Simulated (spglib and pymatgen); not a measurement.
Space group Cmmm (No. 65); a = 4.039 Å, b = 15.427 Å, c = 4.664 Å, α = β = γ = 90.00°

```csv
atom,site,symmetry,x,y,z
Sr,4j,m2m,0.5000,0.1317,0.5000
Ge,4i,m2m,0.0000,0.2016,0.0000
Pb,2a,mmm,0.0000,0.0000,0.0000
```

Problem. Do the factor-group analysis of the Γ-point phonons.

Solution. Point group mmm, 5 atoms in the primitive cell, 15 modes. Γ = 2Ag + 2B1g + 2B3g + 3B1u + 3B2u + 3B3u. Acoustic: B1u + B2u + B3u. IR active: 2B1u + 2B2u + 2B3u. Raman active: 2Ag + 2B1g + 2B3g. Silent: none. (Labels as in phonopy's character tables, standard setting.)

Structure: Materials Project mp-1068167, relaxed with DFT. Worked out with spglib and pymatgen to 0.01 Å.
